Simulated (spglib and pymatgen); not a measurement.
## Sc(MnAl2)4: one structure

Space group I4/mmm (No. 139); a = b = 8.713 Å, c = 5.185 Å, α = β = γ = 90.00°

```json
[
 {"atom": "Sc", "site": "2a", "symmetry": "4/mmm", "x": "0.0000", "y": "0.0000", "z": "0.0000"},
 {"atom": "Mn", "site": "8f", "symmetry": "..2/m", "x": "0.2500", "y": "0.2500", "z": "0.2500"},
 {"atom": "Al", "site": "8i", "symmetry": "m2m.", "x": "0.0000", "y": "0.3373", "z": "0.0000"},
 {"atom": "Al", "site": "8j", "symmetry": "m2m.", "x": "0.0000", "y": "0.2234", "z": "0.5000"}
]
```

### Question
Which reflections appear in the electron diffraction pattern down [210]?

### Answer
one of each Friedel pair, out to 0.79 1/Å (kinematic intensities, thin crystal, no double diffraction; above 0.5 % of the strongest):

```csv
hkl,g (1/Å),d (Å),I (%)
1 -2 1,0.321,3.115,3.5
1 -2 -1,0.321,3.115,3.5
002,0.386,2.593,22
2 -4 0,0.513,1.948,56
1 -2 3,0.633,1.580,0.9
1 -2 -3,0.633,1.580,0.9
2 -4 2,0.642,1.558,23
2 -4 -2,0.642,1.558,23
004,0.771,1.296,100
3 -6 1,0.794,1.260,18
3 -6 -1,0.794,1.260,18
```

The structure is the DFT-relaxed one (GGA, GGA+U or r2SCAN) of Materials Project entry mp-31081. (spglib and pymatgen; tolerance 0.01 Å.)
